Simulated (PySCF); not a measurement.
Gas-phase reaction: 3 SnO2 + 6 OH = 3 Sn(OH)2 + 2 O3

Energies from PySCF (xtb for GFN2), thermal terms from the rigid-rotor harmonic-oscillator model, ideal gas at 1 bar. † marks an energy on the PBE0/def2-TZVP geometry and frequencies; other levels use their own. Open shells (unrestricted): OH (multiplicity 2); the rest are closed-shell singlets. GFN2 has no spin-polarisation term. Spin-orbit splitting is ignored; it lowers the true energy and changes the entropy of OH. Sn: scalar-relativistic def2 core potential, no spin-orbit coupling. SnO2, Sn(OH)2: computed as isolated molecules; such fragments, hydroxides, amides, oligomers or adducts are transient or little studied in the gas. Strong static correlation: O3.

PBE/def2-TZVP† gives ΔH°(298 K) = -1283 kJ.

### Question
What do HF/def2-TZVP†, M06-2X/def2-TZVP†, GFN2-xTB give?

### Answer
HF/def2-TZVP†: -504 kJ; M06-2X/def2-TZVP†: -1190 kJ; GFN2-xTB: -1966 kJ. For scale, ΔH°(298 K) is -1283 kJ at this level, -1224 kJ at ωB97M-V/def2-TZVP†, and runs from -1966 to -504 kJ over the 18 levels computed.
